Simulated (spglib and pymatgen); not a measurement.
Space group C2/m (No. 12); a = 12.118 Å, b = 3.707 Å, c = 11.159 Å, α = 90.00°, β = 101.12°, γ = 90.00°

```tsv
atom	site	symmetry	x	y	z
Li	4i	m	0.0918	0.0000	0.1366
V	4i	m	0.3542	0.0000	0.0507
V	4i	m	0.4080	0.0000	0.3914
V	4i	m	0.2948	0.0000	0.6355
O	4i	m	0.0665	0.5000	0.4285
O	4i	m	0.1818	0.0000	0.0071
O	4i	m	0.2419	0.0000	0.4064
O	4i	m	0.1235	0.0000	0.6209
O	4i	m	0.3905	0.0000	0.2062
O	4i	m	0.1533	0.5000	0.2138
O	2b	2/m	0.0000	0.5000	0.0000
```

Question: Compute the powder pattern for Cu Kα radiation (λ = 1.54184 Å).

Answer: Simulated powder pattern, Cu Kα, λ = 1.54184 Å (kinematic, ideal powder, no thermal factors, no anomalous dispersion; the 30 strongest lines at most, above 1 %, up to 2θ = 90°):

| 2θ (°) | d (Å) | I/Imax (%) | hkl |
|---|---|---|---|
| 8.07 | 10.949 | 47 | (001) |
| 14.90 | 5.945 | 29 | (200) |
| 15.53 | 5.707 | 7.7 | (-2 0 1) |
| 16.19 | 5.475 | 41 | (002) |
| 18.30 | 4.847 | 7.1 | (201) |
| 24.39 | 3.650 | 47 | (003) |
| 25.16 | 3.539 | 100 | (110) |
| 26.07 | 3.418 | 40 | (-2 0 3) |
| 29.58 | 3.020 | 23 | (-4 0 1) |
| 30.06 | 2.973 | 18 | (400) |
| 30.86 | 2.897 | 25 | (112) |
| 31.35 | 2.853 | 12 | (-4 0 2) |
| 32.72 | 2.737 | 11 | (004) |
| 33.02 | 2.713 | 14 | (-3 1 1) |
| 33.09 | 2.707 | 20 | (310) |
| 36.36 | 2.471 | 13 | (113) |
| 37.09 | 2.424 | 12 | (402) |
| 41.22 | 2.190 | 26 | (005) |
| 44.88 | 2.020 | 29 | (-6 0 1) |
| 47.82 | 1.902 | 9.1 | (-6 0 3) |
| 49.15 | 1.854 | 38 | (020) |
| 50.24 | 1.816 | 23 | (115) |
| 55.61 | 1.653 | 7.8 | (023) |
| 56.47 | 1.629 | 7.8 | (-2 2 3) |
| 58.92 | 1.568 | 24 | (-7 1 1) |
| 62.15 | 1.494 | 7.5 | (-6 0 6) |
| 64.79 | 1.439 | 7.7 | (-3 1 7) |
| 66.03 | 1.415 | 9.3 | (025) |
| 68.74 | 1.366 | 12 | (-6 2 1) |
| 75.86 | 1.254 | 6.8 | (714) |

Structure: Materials Project mp-555660, relaxed with DFT. Worked out with spglib and pymatgen to 0.01 Å.
